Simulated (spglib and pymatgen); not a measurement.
A powder of RbIn(WO$_{4}$)$_{2}$ is trigonal.

Simulated powder pattern, Cu Kα, λ = 1.54184 Å (kinematic, ideal powder, no thermal factors, no anomalous dispersion; the 18 strongest lines at most, above 1 %, up to 2θ = 90°):

| 2θ (°) | I/Imax (%) |
|---|---|
| 20.50 | 100 |
| 28.40 | 49 |
| 29.89 | 52 |
| 36.52 | 12 |
| 38.32 | 15 |
| 41.70 | 20 |
| 47.88 | 22 |
| 49.34 | 8.5 |
| 52.15 | 19 |
| 53.06 | 11 |
| 55.75 | 19 |
| 58.77 | 9.3 |
| 62.10 | 9.3 |
| 66.13 | 8.2 |
| 69.66 | 8.0 |
| 72.74 | 9.1 |
| 80.58 | 5.4 |
| 86.05 | 5.6 |

Task: Assign Miller indices and find the cell.

Result: Centring P, a = 5.979 Å, b = 5.979 Å, c = 7.907 Å, α = 90.00°, β = 90.00°, γ = 120.00°. Lines: 20.50° (0 1 -1 1)+(1 0 -1 1), 28.40° (0 1 -1 2)+(1 0 -1 2), 29.89° (1 1 -2 0), 36.52° (2 0 -2 1)+(0 2 -2 1), 38.32° (1 0 -1 3)+(0 1 -1 3), 41.70° (0 2 -2 2)+(2 0 -2 2), 47.88° (1 2 -3 1)+(2 1 -3 1), 49.34° (0 2 -2 3)+(2 0 -2 3), 52.15° (1 2 -3 2)+(2 1 -3 2), 53.06° (3 0 -3 0), 55.75° (1 1 -2 4), 58.77° (2 1 -3 3)+(1 2 -3 3), 62.10° (2 2 -4 0), 66.13° (3 1 -4 1)+(1 3 -4 1), 69.66° (3 1 -4 2)+(1 3 -4 2), 72.74° (3 0 -3 4)+(0 3 -3 4), 80.58° (2 2 -4 4), 86.05° (4 1 -5 0). The structure behind the pattern has space group P-3m1 (No. 164); the lines alone need not fix it.

Structure: Materials Project mp-504667, relaxed with DFT. By spglib and pymatgen, symprec 0.01 Å.
